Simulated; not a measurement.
Job for the program: R-CCSD(T)/cc-pVDZ on C4H8 (SMILES C/C=C/C).

Input for the program:
```yaml
crystal:
  periodic: [false, false, false]
  atoms:
    - {symbol: C, position_ang: [1.93453245, -0.07119682, -0.23181248]}
    - {symbol: C, position_ang: [0.57006404, -0.06928362, 0.38221735]}
    - {symbol: C, position_ang: [-0.57007122, 0.06909150, -0.28498011]}
    - {symbol: C, position_ang: [-1.93453138, 0.07124801, 0.32906432]}
    - {symbol: H, position_ang: [1.88408616, 0.05684345, -1.31418604]}
    - {symbol: H, position_ang: [2.46059781, -1.00784353, -0.02443032]}
    - {symbol: H, position_ang: [2.55377986, 0.73276859, 0.17713393]}
    - {symbol: H, position_ang: [0.52883027, -0.19225396, 1.46269173]}
    - {symbol: H, position_ang: [-0.52882740, 0.19209537, -1.36545050]}
    - {symbol: H, position_ang: [-2.55387161, -0.73265917, -0.07985029]}
    - {symbol: H, position_ang: [-2.46049089, 1.00794968, 0.12164906]}
    - {symbol: H, position_ang: [-1.88409810, -0.05675949, 1.41144245]}
basis:
  gaussian:
    orbitals: cc-pVDZ
magnetization: {spin_polarized: false}
correlation: {method: ccsd_t, electrons: outside_noble_gas}
scf: {lower_state_search: off}
```

It printed:

```
WARN dft: RAYON_NUM_THREADS=2 ignored (pool sized by the plan → 2); use --threads N
Functional definition: HF
these checks for a lower state are left out or cut short: stability, starts, cluster_reference, orbital_swaps, neighbouring_geometries, increment
integrals: 0.11 GiB planned
868 factors; integrals over basis functions are off by at most 1.3e-3 eV
mean field: 0.19 GiB planned
mean field evaluation 1: about -4245.7974 eV, gradient 2.9e1 eV
mean field evaluation 2: about -4245.7996 eV, gradient 2.9e1 eV
mean field evaluation 4: about -4248.3142 eV, gradient 2.8e0 eV
mean field evaluation 8: about -4248.3430 eV, gradient 1.7e-2 eV
mean field -4248.34296028 eV, -156.1237241600 hartree, gradient 6.4e-6 eV, S^2 0.000000; 0 other end points of the search recorded, 0 dependent functions left out
4 core orbitals not correlated
reference -4248.34296028 eV, -156.1237241600 hartree; 12, 12 occupied and 80, 80 virtual orbitals, 868 factors
second order -15.24245682 eV of doubles, -0.00000000 eV of singles
coupled cluster: 0.36 GiB planned
cycle   1  -16.20236980 eV  change   -9.6e-1 eV  update   8.1e-2
cycle   2  -16.65804276 eV  change   -4.6e-1 eV  update   2.6e-2
cycle   3  -16.72449109 eV  change   -6.6e-2 eV  update   9.4e-3
cycle   4  -16.72635958 eV  change   -1.9e-3 eV  update   2.9e-3
cycle   5  -16.72706241 eV  change   -7.0e-4 eV  update   8.1e-4
cycle   6  -16.72695423 eV  change    1.1e-4 eV  update   2.2e-4
cycle   7  -16.72695827 eV  change   -4.0e-6 eV  update   4.9e-5
cycle   8  -16.72696536 eV  change   -7.1e-6 eV  update   1.5e-5
perturbative correction -0.53201752 eV, -0.0195512832 hartree
Total energy: -4265.60194316 eV, -156.7579800824 hartree
Checks for a lower state left out: stability, starts, cluster_reference, orbital_swaps, neighbouring_geometries, increment
```

The calculation finished and met its thresholds.

Cost: around 7 core-seconds (rough).
